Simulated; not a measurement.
# P on Cu(100): change of the work function, part 2 of 2

Aim: the work function of Cu(100) at several coverages of P (hollow site), and the dipole that each adsorbate carries.

Plane-wave DFT, PBE, built-in PAW.

So far, work function, upper face (eV): step 2 (the clean slab) 4.57; step 3 (37 atoms, coverage 0.111 ML, cell 3x3) 4.90; step 4 (17 atoms, coverage 0.25 ML, cell 2x2) 5.20.

## 5. Adsorbate added, k-mesh 6×6×1, coverage 0.5 ML

System of this step: Cu8P (P/Cu(100)). The cell holds 18 atoms: 16 Cu and 2 P. Its edges and angles: a = 5.105 Å, b = 5.105 Å, c = 25.092 Å, α = 90.0°, β = 90.0°, γ = 90.0°. Vacuum lies along c.

Contents of input.yaml:

```yaml
crystal:
  lattice:
    - [5.1053109602, 0.0, 0.0]
    - [0.0, 5.1053109602, 0.0]
    - [0.0, 0.0, 25.0918696505]
  atoms:
    - { symbol: Cu, position: [0.25, 0.25, 0.3586819207] }
    - { symbol: Cu, position: [0.0, 0.0, 0.4306175726] }
    - { symbol: Cu, position: [0.25, 0.25, 0.503801833] }
    - { symbol: Cu, position: [0.0, 0.0, 0.5746072193] }
    - { symbol: Cu, position: [0.25, 0.75, 0.3586819207] }
    - { symbol: Cu, position: [0.0, 0.5, 0.4306175726] }
    - { symbol: Cu, position: [0.25, 0.75, 0.503801833] }
    - { symbol: Cu, position: [0.0, 0.5, 0.5746072193] }
    - { symbol: Cu, position: [0.75, 0.25, 0.3586819207] }
    - { symbol: Cu, position: [0.5, 0.0, 0.4306175726] }
    - { symbol: Cu, position: [0.75, 0.25, 0.503801833] }
    - { symbol: Cu, position: [0.5, 0.0, 0.5746072193] }
    - { symbol: Cu, position: [0.75, 0.75, 0.3586819207] }
    - { symbol: Cu, position: [0.5, 0.5, 0.4306175726] }
    - { symbol: Cu, position: [0.75, 0.75, 0.503801833] }
    - { symbol: Cu, position: [0.5, 0.5, 0.5746072193] }
    - { symbol: P, position: [0.25, 0.25, 0.6413180793] }
    - { symbol: P, position: [0.75, 0.75, 0.6413180793] }
kpoints:
  mp_grid: { grid: [6, 6, 1] }
hamiltonian:
  xc: pbe
scf:
  occupations: { method: fermi_dirac, width: 0.1 }
  convergence: { dr2_threshold: 1.0e-08 }
efield:
  axis: 3
  dipole_correction: true
  ramp_position: 0.97
  ramp_width: 0.06
relax:
  f_tol: 0.02
  max_steps: 60
  constraints: [{ sites: [0, 1, 4, 5, 8, 9, 12, 13] }]
output:
  dos: { projected: true, e_range: [-8, 4] }
  write_potential: true
  write_density: true
  volumetric_format: npy
  elf: true
```

On the command line:

```
$ dft run input.yaml --threads 4 --pin off --max-ram 16384MiB --backend cpu --events-out ev --progress --plain --runs-dir out
```

It took 3.8 min on 4 threads of Arm Neoverse V1, shared host; peak memory 3.2 GiB.

The steps of the relaxation:

| step | energy less that of the first step (eV) | largest force component (eV/Å) |
| --- | --- | --- |
| 1 | 0.0000 | 1.6198 |
| 2 | -0.3321 | 1.0745 |
| 3 | -0.5472 | 0.1608 |
| 4 | -0.5509 | 0.0185 |

Forces are held to the 16 operations that the run works with; a distortion that breaks them can't arise in this run.

The atoms that moved most (Å):

| atom | dx | dy | dz | length |
| --- | --- | --- | --- | --- |
| P18 | 0.000 | 0.000 | -0.214 | 0.214 |
| P17 | 0.000 | 0.000 | -0.214 | 0.214 |
| Cu4 | 0.000 | 0.000 | 0.071 | 0.071 |
| Cu8 | 0.000 | 0.000 | 0.071 | 0.071 |
| Cu16 | 0.000 | 0.000 | 0.071 | 0.071 |
| Cu12 | 0.000 | 0.000 | 0.071 | 0.071 |
| Cu7 | 0.000 | 0.000 | -0.033 | 0.033 |
| Cu11 | 0.000 | 0.000 | -0.033 | 0.033 |

Final coordinates:

```
Cu P
1.0
     5.10531    0.00000    0.00000
     0.00000    5.10531    0.00000
     0.00000    0.00000   25.09187
Cu P
16 2
Direct
  0.25000 0.25000 0.35868
  0.00000 0.00000 0.43062
  0.25000 0.25000 0.50387
  0.00000 0.00000 0.57745
  0.25000 0.75000 0.35868
  0.00000 0.50000 0.43062
  0.25000 0.75000 0.50250
  0.00000 0.50000 0.57745
  0.75000 0.25000 0.35868
  0.50000 0.00000 0.43062
  0.75000 0.25000 0.50250
  0.50000 0.00000 0.57745
  0.75000 0.75000 0.35868
  0.50000 0.50000 0.43062
  0.75000 0.75000 0.50387
  0.50000 0.50000 0.57745
  0.25000 0.25000 0.63281
  0.75000 0.75000 0.63281
```

The density of states has structure finer than the step of the table below, so its rows give means over 0.5 eV, whole bins alone (the curve runs from -8 to 1.98 eV). Peaks (eV: height): -4.06: 73.8, -3.37: 81.1, -2.86: 93.9, -2.65: 81.4, -2.38: 87.2, -2.05: 68.8, -1.80: 76.0.

Table of density of states by energy, zero at the Fermi level; means over each step:

| energy (eV) | density of states (states/eV a cell) |
| --- | --- |
| -7.5 | 1.26 |
| -7.0 | 1.51 |
| -6.5 | 3.29 |
| -6.0 | 4.55 |
| -5.5 | 6.49 |
| -5.0 | 12.3 |
| -4.5 | 25.9 |
| -4.0 | 36.2 |
| -3.5 | 42.0 |
| -3.0 | 57.0 |
| -2.5 | 49.4 |
| -2.0 | 59.9 |
| -1.5 | 36.1 |
| -1.0 | 8.76 |
| -0.5 | 7.13 |
| 0.0 | 8.08 |
| 0.5 | 6.78 |
| 1.0 | 6.66 |
| 1.5 | 3.74 |

The relaxation took 4 steps and lowered the energy by 0.55 eV; the largest force on the free atoms ends at 0.019 eV/Å.

The covered face has 5.27 eV, +0.70 eV against the clean one; the bare back face has moved by -0.05 eV, a measure of how thin the slab is.

## 6. The covered slab, k-mesh 12×12×1, coverage 1 ML

System of this step: Cu4P (P/Cu(100)). The cell holds 5 atoms: 4 Cu and 1 P. Its edges and angles: a = 2.553 Å, b = 2.553 Å, c = 25.092 Å, α = 90.0°, β = 90.0°, γ = 90.0°. Vacuum lies along c.

input.yaml, the sections that differ from step 5:

```yaml
crystal:
  lattice:
    - [2.5526554801, 0.0, 0.0]
    - [0.0, 2.5526554801, 0.0]
    - [0.0, 0.0, 25.0918696505]
  atoms:
    - { symbol: Cu, position: [0.5, 0.5, 0.3586819207] }
    - { symbol: Cu, position: [0.0, 0.0, 0.4306175726] }
    - { symbol: Cu, position: [0.5, 0.5, 0.503801833] }
    - { symbol: Cu, position: [0.0, 0.0, 0.5746072193] }
    - { symbol: P, position: [0.5, 0.5, 0.6413180793] }
kpoints:
  mp_grid: { grid: [12, 12, 1] }
relax:
  f_tol: 0.02
  max_steps: 60
  constraints: [{ sites: [0, 1] }]
output:
  write_potential: true
  write_density: true
  volumetric_format: npy
# hamiltonian, scf, efield: as in step 5
```

The job ended after 34 s (4 threads; peak memory 0.55 GiB; 2.2 min of CPU time).

Step by step:

| step | energy less that of the first step (eV) | largest force component (eV/Å) |
| --- | --- | --- |
| 1 | 0.0000 | 0.6423 |
| 2 | -0.0406 | 0.4105 |
| 3 | -0.0672 | 0.0433 |
| 4 | -0.0674 | 0.0141 |

The run keeps the 8 symmetry operations that it works with, so distortions that break them were not tested.

The atoms that moved most (Å):

| atom | dx | dy | dz | length |
| --- | --- | --- | --- | --- |
| P5 | 0.000 | 0.000 | 0.234 | 0.234 |
| Cu4 | 0.000 | 0.000 | 0.093 | 0.093 |
| Cu3 | 0.000 | 0.000 | -0.007 | 0.007 |

The relaxed structure:

```xyz
5
Lattice="2.5527 0.0000 0.0000 0.0000 2.5527 0.0000 0.0000 0.0000 25.0919" Properties=species:S:1:pos:R:3
Cu    1.2763    1.2763    9.0000
Cu    0.0000    0.0000   10.8050
Cu    1.2763    1.2763   12.6340
Cu    0.0000    0.0000   14.5109
P     1.2763    1.2763   16.3258
```

Running mean over 1.805 Å of the planar mean; the ramp of the sawtooth is left out. Table of electron's electrostatic potential energy less the Fermi level by z:

| z (Å) | electron's electrostatic potential energy less the Fermi level (eV) |
| --- | --- |
| 3.5 | 4.51 |
| 4.0 | 4.51 |
| 4.5 | 4.51 |
| 5.0 | 4.50 |
| 5.5 | 4.50 |
| 6.0 | 4.47 |
| 6.5 | 4.38 |
| 7.0 | 4.04 |
| 7.5 | 2.66 |
| 8.0 | -1.46 |
| 8.5 | -6.21 |
| 9.0 | -8.29 |
| 9.5 | -8.63 |
| 10.0 | -8.72 |
| 10.5 | -8.79 |
| 11.0 | -8.75 |
| 11.5 | -8.58 |
| 12.0 | -8.56 |
| 12.5 | -8.66 |
| 13.0 | -8.45 |
| 13.5 | -8.21 |
| 14.0 | -8.57 |
| 14.5 | -9.25 |
| 15.0 | -9.73 |
| 15.5 | -10.5 |
| 16.0 | -10.9 |
| 16.5 | -10.1 |
| 17.0 | -6.20 |
| 17.5 | -0.182 |
| 18.0 | 3.50 |
| 18.5 | 4.47 |
| 19.0 | 4.69 |
| 19.5 | 4.74 |
| 20.0 | 4.75 |
| 20.5 | 4.75 |
| 21.0 | 4.75 |
| 21.5 | 4.75 |
| 22.0 | 4.75 |

The relaxation took 4 steps and lowered the energy by 0.067 eV; the largest force on the free atoms ends at 0.014 eV/Å.

The covered face has 4.75 eV, +0.18 eV against the clean one; the bare back face has moved by -0.08 eV, a measure of how thin the slab is.

## 7. Work function against coverage

This step: plane-wave DFT, PBE, built-in PAW; work function against coverage.

The runs are now put side by side.

This step gave:

```yaml
work_function_of_the_clean_face: 4.571 eV
largest_change_of_the_work_function: 0.6988 eV
```

Table of work function of the covered face by coverage:

| coverage (adsorbates/nm²) | work function of the covered face (eV) |
| --- | --- |
| 0.00 | 4.57 |
| 1.71 | 4.90 |
| 3.84 | 5.20 |
| 7.67 | 5.27 |
| 15.35 | 4.75 |

The dipole per adsorbate comes from the change of the cell's dipole. Coverage, by row:

| coverage (1/nm²) | coverage (ML) | work function (eV) | change (eV) | dipole per adsorbate, positive end outwards (debye) | mean height of the added atoms over the highest substrate atom (Å) |
| --- | --- | --- | --- | --- | --- |
| 1.705 | 0.1111 | 4.898 | 0.3271 | -0.581 | 1.264 |
| 3.837 | 0.25 | 5.196 | 0.6257 | -0.504 | 1.26 |
| 7.673 | 0.5 | 5.269 | 0.6988 | -0.26 | 1.389 |
| 15.35 | 1 | 4.754 | 0.1832 | -0.045 | 1.815 |

## 8. Summary of results

```json
{
  "work function of the clean face": "4.57 eV",
  "work function at 0.11 ML": "4.90 eV",
  "work function at 0.25 ML": "5.20 eV",
  "work function at 0.5 ML": "5.27 eV",
  "work function at 1 ML": "4.75 eV",
  "dipole per adsorbate at 0.11 ML, positive end outwards": "-0.58 D"
}
```

What this shows: P raises the work function of Cu(100) at the lowest coverage, by 0.33 eV: the adsorbate layer has its negative end outwards. The dipole per adsorbate falls from 0.58 to 0.04 D as the layer fills. Neighbouring dipoles depolarise each other, and heights and bonding change with coverage too. The slab has 4 layers, at the tabulated experimental lattice constant, one starting site was run, and quantum-size effects of a slab this thin can reach one or two tenths of an eV.

[Logs are printed without paths, hosts, clocks, repeated set-up lines and the standing remarks that a program may print on its own settings, such as how far it seeks lower states.]

[Hosts, paths, dates, database ids (printed as entryN), source tags and the programs' standing remarks are cut or masked in the printed files.]

[Maps of the electrostatic potential energy from the program leave out the sawtooth potential of an applied field or a dipole correction, so their vacuum need not be flat; planar profiles and work functions include it.]

[The density of states shown here was stored with 400 of the rows of the run's finer table, so its peaks can read low, often by over a quarter, or be missed, and its means over a window can be off by a tenth or more.]
